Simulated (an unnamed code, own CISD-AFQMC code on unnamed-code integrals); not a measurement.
C2H3NSi, SMILES `C#C[Si]N` (lower singlet) (charge 0, multiplicity 1). This singlet lies 1.94 eV below the relaxed triplet at the level B3LYP/cc-pVTZ // PBE0-D3(BJ)/def2-TZVP (unnamed code).

Cartesian coordinates (Å):
```xyz
7

C      2.1271     0.0807     0.1151
C      0.9947    -0.2362    -0.1754
Si    -0.6167    -0.9066    -0.8123
N     -1.6399     0.0330     0.1763
H      3.1197     0.3675     0.3792
H     -2.6426    -0.0505     0.1208
H     -1.3423     0.7122     0.8599
```
Charge 0, multiplicity 1.

Frozen-core correlation energies in cc-pVDZ at a geometry from PBE0-D3(BJ)/def2-TZVP, on an HF energy of -420.80915 Ha (<S^2> = 0.00). Wave-function levels are from the unnamed code, the walk from an own CISD-AFQMC code on the unnamed code integrals (time step 0.005/Ha, trial state from CCSD amplitudes, largest double 0.07).

| level | correlation energy (mHa) |
|---|---|
| MP2 | -499.8 |
| CCSD | -532.7 |
| CCSD(T) | -553.8 |

### Question
What correlation energy does phaseless AFQMC give, and where does it lie among these levels?

### Answer
-556.0 ± 0.4 mHa (one standard error). AFQMC minus each level: MP2 -56.3 mHa, CCSD -23.3 mHa, CCSD(T) -2.2 mHa.
